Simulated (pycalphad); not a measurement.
Computed with pycalphad from the COST 507 light-alloy database (1999), at 1 atm. The database dates from 1999; later assessments differ in places, in temperatures and in the compounds included. Amounts are mole fractions of atoms. Kinetics are ignored, which matters at the lower temperatures.

Give the equilibrium state of Al-1.225Li (wt.%) at 350 K.


```
T = 350.00 K, P = 101325 Pa, N = 1 mol of atoms
G = -11685 J/mol, H = -528 J/mol, S = 31.88 J/(mol K)  (SER reference)
chemical potentials (J/mol): Al -10025, Li -46121
phase             fraction      x(Al)      x(Li)
FCC_A1              0.9131     0.9950     0.0050
ALLI                0.0869     0.5234     0.4766
```

Database names, with the compositions (at.%) that they take in these runs: ALLI: Al 52 Li 47. FCC_A1 is fcc.
